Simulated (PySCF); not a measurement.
Gas-phase reaction: 2 Ga(OH)3 + Cl2 ⇌ 2 GaH2Cl + H2O + 5 O

Energies from PySCF, thermal terms from the rigid-rotor harmonic-oscillator model, ideal gas at 1 bar. † marks an energy on the PBE0/def2-TZVP geometry and frequencies. MP2 and CCSD(T) freeze the core. Open shells (unrestricted): O (multiplicity 3); the rest are closed-shell singlets. Spin-orbit splitting is ignored; it lowers the true energy and changes the entropy of O. Ga: all electrons, no relativistic terms. Ga(OH)3, GaH2Cl: computed as isolated molecules; such fragments, hydroxides, amides, oligomers or adducts are transient or little studied in the gas. MP2 isn't extrapolated to the basis-set limit. CCSD(T) isn't extrapolated to the basis-set limit.

```
level                ΔH°(298 K), kJ
-------------------  --------------
BLYP/def2-TZVP†                2331
CCSD(T)/def2-TZVPP†            2249
MP2/def2-SVP†                   [?]
PBE0/def2-SVP†                  [?]
r2SCAN/def2-TZVP†              2312
ωB97M-V/def2-TZVP†              [?]
```

Question: Complete the blanks.

Answer: 
- MP2/def2-SVP†, ΔH°(298 K), kJ: 2245
- PBE0/def2-SVP†, ΔH°(298 K), kJ: 2219
- ωB97M-V/def2-TZVP†, ΔH°(298 K), kJ: 2303
